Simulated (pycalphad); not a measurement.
Effect of Al content in Cr-Al

Computed with pycalphad from the COST 507 light-alloy database (1999), at 1 atm. These are 1990s assessments: newer ones move some temperatures and phases. Amounts are mole fractions of atoms. Diffusion is slow at the low end, where real alloys seldom reach equilibrium.

```csv
alloy,liquidus (°C),first solid,solidus (°C),phases at 327 °C
Cr-38.62Al (at.%),1671,bcc,1443,"ALCR2 0.81, AL8CR5_L 0.19"
Cr-51.5Al (at.%),1498,bcc,1324,"AL8CR5_L 0.64, ALCR2 0.36"
Cr-77.25Al (at.%),(withheld),(withheld),(withheld),(withheld)
```

Question: Complete the blanks.

Answer: 
- Cr-77.25Al (at.%), liquidus (°C): 1176
- Cr-77.25Al (at.%), first solid: AL8CR5_H
- Cr-77.25Al (at.%), solidus (°C): 1025
- Cr-77.25Al (at.%), phases at 327 °C: AL4CR 0.74, AL9CR4_L 0.26

Database names, with the compositions (at.%) that they take in these runs: AL8CR5_L: Al 62 Cr 38; ALCR2: Cr 67 Al 33; AL8CR5_H: Al 62 Cr 38; AL4CR: Al 80 Cr 20; AL9CR4_L: Al 69 Cr 31.
